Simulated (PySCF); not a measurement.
Gas-phase reaction: 3 SiH₂F + SiHF₃ ⇌ 3 SiHF₂ + SiH₄

Computed with PySCF and rigid-rotor harmonic-oscillator thermochemistry at 1 bar. † marks an energy on the PBE0/def2-TZVP geometry and frequencies; other levels use their own. CCSD(T) freezes the core. 6-31G* has spherical d functions here. Open shells (unrestricted): SiH₂F (multiplicity 2), SiHF₂ (multiplicity 2); the rest are closed-shell singlets. SiH₂F, SiHF₂: computed as isolated molecules; such fragments, hydroxides, amides, oligomers or adducts are transient or little studied in the gas. CCSD(T) isn't extrapolated to the basis-set limit.

HF/6-31G* gives ΔH°(298 K) = 25 kJ.

### Question
What do PBE0/def2-SVP†, M06-2X/def2-TZVP†, CCSD(T)/def2-TZVPP† give?

### Answer
PBE0/def2-SVP†: 7 kJ; M06-2X/def2-TZVP†: 10 kJ; CCSD(T)/def2-TZVPP†: 14 kJ. For scale, ΔH°(298 K) is 25 kJ at this level, 8 kJ at ωB97M-V/def2-TZVP†, and runs from -3 to 48 kJ over the 20 levels computed († marks an energy on the PBE0/def2-TZVP geometry).
